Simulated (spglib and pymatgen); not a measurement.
A powder of GdS$_{2}$ is tetragonal.

Simulated powder pattern, Ag Kα, λ = 0.560885 Å (kinematic, ideal powder, no thermal factors, no anomalous dispersion; the 18 strongest lines at most, above 1 %, up to 2θ = 30°):

```json
[
 {"2θ (°)": "8.01", "I/Imax (%)": "28"},
 {"2θ (°)": "9.19", "I/Imax (%)": "100"},
 {"2θ (°)": "11.70", "I/Imax (%)": "41"},
 {"2θ (°)": "12.03", "I/Imax (%)": "13"},
 {"2θ (°)": "12.37", "I/Imax (%)": "19"},
 {"2θ (°)": "14.19", "I/Imax (%)": "71"},
 {"2θ (°)": "14.62", "I/Imax (%)": "49"},
 {"2θ (°)": "16.57", "I/Imax (%)": "33"},
 {"2θ (°)": "18.43", "I/Imax (%)": "15"},
 {"2θ (°)": "18.98", "I/Imax (%)": "33"},
 {"2θ (°)": "20.53", "I/Imax (%)": "11"},
 {"2θ (°)": "21.79", "I/Imax (%)": "12"},
 {"2θ (°)": "22.16", "I/Imax (%)": "30"},
 {"2θ (°)": "23.16", "I/Imax (%)": "8.7"},
 {"2θ (°)": "23.52", "I/Imax (%)": "12"},
 {"2θ (°)": "25.62", "I/Imax (%)": "8.9"},
 {"2θ (°)": "27.50", "I/Imax (%)": "12"},
 {"2θ (°)": "27.57", "I/Imax (%)": "20"}
]
```

### Question
Assign Miller indices and find the cell.

### Answer
Centring P, a = b = 3.892 Å, c = 8.026 Å, α = β = γ = 90.00°. Lines: 8.01° (002), 9.19° (101), 11.70° (110), 12.03° (003), 12.37° (111), 14.19° (112), 14.62° (103), 16.57° (200), 18.43° (202), 18.98° (211), 20.53° (203), 21.79° (105), 22.16° (213), 23.16° (204), 23.52° (220), 25.62° (106), 27.50° (215), 27.57° (312). The structure behind the pattern has space group P4/nmm, origin choice 1 (No. 129); the lines alone need not fix it.

Coordinates from mp-1018706 of the Materials Project (computed, not measured). Analysis: spglib and pymatgen, 0.01 Å.
